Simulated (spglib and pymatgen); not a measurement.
## Mg2BeB2Ir5 in P4/mbm

Space group P4/mbm (No. 127); a = 9.287 Å, b = 9.287 Å, c = 2.899 Å, α = 90.00°, β = 90.00°, γ = 90.00°

```json
[
 {"atom": "Mg", "site": "4g", "symmetry": "m.2m", "x": "0.3234", "y": "0.1766", "z": "0.0000"},
 {"atom": "Be", "site": "2a", "symmetry": "4/m..", "x": "0.0000", "y": "0.0000", "z": "0.0000"},
 {"atom": "B", "site": "4g", "symmetry": "m.2m", "x": "0.1302", "y": "0.3698", "z": "0.0000"},
 {"atom": "Ir", "site": "2c", "symmetry": "m.mm", "x": "0.0000", "y": "0.5000", "z": "0.5000"},
 {"atom": "Ir", "site": "8j", "symmetry": "m..", "x": "0.0682", "y": "0.2069", "z": "0.5000"}
]
```

Do the factor-group analysis of the Γ-point phonons.

Point group 4/mmm, 20 atoms in the primitive cell, 60 modes. Γ = 4A1g + 4A2g + 4B1g + 4B2g + 4Eg + 2A1u + 5A2u + 4B1u + B2u + 12Eu. Acoustic: A2u + Eu. IR active: 4A2u + 11Eu. Raman active: 4A1g + 4B1g + 4B2g + 4Eg. Silent: 4A2g + 2A1u + 4B1u + B2u. (Labels as in phonopy's character tables, standard setting.)

Structure: Materials Project mp-1105674, relaxed with DFT. Analysis: spglib and pymatgen, 0.01 Å.
